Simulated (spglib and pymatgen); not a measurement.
This cell was written in a non-standard basis with a shifted origin.

```yaml
crystal:
  lattice:
    - [2.73924, -6.80175, 9.03837]
    - [-2.94694, -8.71299, 9.32338]
    - [9.19555, -7.51062, 6.54821]
  atoms:
    - { symbol: B, position: [0.42346, 0.17119, 0.04758] }
    - { symbol: B, position: [0.99820, 0.21841, 0.04758] }
    - { symbol: B, position: [0.36913, 0.08213, 0.04758] }
    - { symbol: B, position: [0.53776, 0.83442, 0.04758] }
    - { symbol: B, position: [0.81700, 0.05518, 0.04758] }
    - { symbol: B, position: [0.14379, 0.80747, 0.04758] }
    - { symbol: B, position: [0.27787, 0.58213, 0.04758] }
    - { symbol: B, position: [0.04542, 0.67119, 0.04758] }
    - { symbol: B, position: [0.05253, 0.30747, 0.04758] }
    - { symbol: B, position: [0.30740, 0.91431, 0.04758] }
    - { symbol: B, position: [0.67524, 0.41431, 0.04758] }
    - { symbol: B, position: [0.88390, 0.55518, 0.04758] }
    - { symbol: B, position: [0.37624, 0.71841, 0.04758] }
    - { symbol: B, position: [0.60466, 0.33442, 0.04758] }
    - { symbol: B, position: [0.11426, 0.47529, 0.04758] }
    - { symbol: B, position: [0.74642, 0.97529, 0.04758] }
    - { symbol: Ce, position: [0.98670, 0.56948, 0.54758] }
    - { symbol: Ce, position: [0.73606, 0.32012, 0.54758] }
    - { symbol: Ce, position: [0.68560, 0.06948, 0.54758] }
    - { symbol: Ce, position: [0.43496, 0.82012, 0.54758] }
    - { symbol: Mn, position: [0.42722, 0.06452, 0.54758] }
    - { symbol: Mn, position: [0.16666, 0.82508, 0.54758] }
    - { symbol: Mn, position: [0.99444, 0.32508, 0.54758] }
    - { symbol: Mn, position: [0.25500, 0.56452, 0.54758] }
```

Problem. Determine the space group and list the independent atoms.

Solution. Orthorhombic, point group mmm, Pearson symbol oP24; the primitive cell holds 24 atoms. Sites, in one of the equivalent choices of origin:

Space group Pbam (No. 55); a = 6.0056 Å, b = 11.6387 Å, c = 3.5101 Å, α = β = γ = 90.00°

```
atom  site  symmetry       x       y       z
----  ----  --------  ------  ------  ------
Ce      4h       ..m  0.3747  0.1506  0.5000
Mn      4h       ..m  0.3697  0.4139  0.5000
B       4g       ..m  0.1127  0.0456  0.0000
B       4g       ..m  0.1396  0.4666  0.0000
B       4g       ..m  0.0236  0.1890  0.0000
B       4g       ..m  0.2195  0.3161  0.0000
```

Coordinates from mp-1213778 of the Materials Project (computed, not measured). (spglib and pymatgen; tolerance 0.01 Å.)
